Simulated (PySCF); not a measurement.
Gas-phase reaction: CCl + 3 Cl = CCl4

Method: PySCF energies plus ideal-gas RRHO corrections (1 bar). The comparison is the NASA 1993 polynomial table, which mixes measured and estimated data. After a fit of one offset per element over all species, the range-separated, M06-2X, PBE0/def2-QZVP and CCSD(T)/def2-TZVPP enthalpies, where run, lie to one side of the table for CCl (-67 kJ/mol): a fault of the table's entry, another state or a shared error of the levels is possible; this was not checked at source. † marks an energy on the PBE0/def2-TZVP geometry and frequencies; other levels use their own. MP2 freezes the core. 6-31G* has spherical d functions here. Open shells (unrestricted): CCl (multiplicity 2), Cl (multiplicity 2); the rest are closed-shell singlets. Spin-orbit splitting is ignored; it lowers the true energy and changes the entropy of CCl, Cl. B3LYP is the form with VWN-RPA correlation. For this reaction the table lies outside the span of B3LYP, CCSD(T), M06-2X, MP2, PBE0, r2SCAN, ωB97M-V, ωB97X-V in their largest bases here; which side is off was not settled. MP2 isn't extrapolated to the basis-set limit. The table's entry may be an old estimate for CCl (not checked at source).

```
level              ΔH°(298 K), kJ
-----------------  --------------
table                      -961.8
B3LYP/def2-TZVP†              [?]
BLYP/def2-TZVP†            -816.2
HF/6-31G*                     [?]
M06-2X/def2-TZVP†          -902.6
MP2/def2-SVP†              -872.4
PBE/def2-SVP               -942.4
PBE0/def2-SVP†             -902.8
PBE0/def2-TZVP                [?]
r2SCAN/def2-TZVP†             [?]
```

Task: Fill in the missing entries.

Result: 
- B3LYP/def2-TZVP†, ΔH°(298 K), kJ: -823.7
- HF/6-31G*, ΔH°(298 K), kJ: -499.6
- PBE0/def2-TZVP, ΔH°(298 K), kJ: -900.7
- r2SCAN/def2-TZVP†, ΔH°(298 K), kJ: -900.9
